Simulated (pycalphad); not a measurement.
Computed with pycalphad from the COST 507 light-alloy database (1999), at 1 atm. These are 1990s assessments: newer ones move some temperatures and phases. Amounts are mole fractions of atoms. Diffusion is slow at the low end, where real alloys seldom reach equilibrium.

**Question.** Give the equilibrium state of Sn-77.25Zr (at.%) at 647 °C.

**Answer.** 
```
T = 920.00 K, P = 101325 Pa, N = 1 mol of atoms
G = -105446 J/mol, H = -35975 J/mol, S = 75.51 J/(mol K)  (SER reference)
chemical potentials (J/mol): Sn -279726, Zr -54121
phase             fraction      x(Sn)      x(Zr)
SNZR4               0.8429     0.2000     0.8000
SN3ZR5              0.1571     0.3750     0.6250
```

**Question.** Give the equilibrium state of Sn-77.25Zr (at.%) at 1487 °C.

**Answer.** BCC_A2, fraction 0.620, with 86.3 Zr at.%; SN3ZR5, fraction 0.380, with 62.5 Zr at.%.

Database names, with the compositions (at.%) that they take in these runs: SN3ZR5: Zr 62 Sn 37; SNZR4: Zr 80 Sn 20. BCC_A2 is bcc.
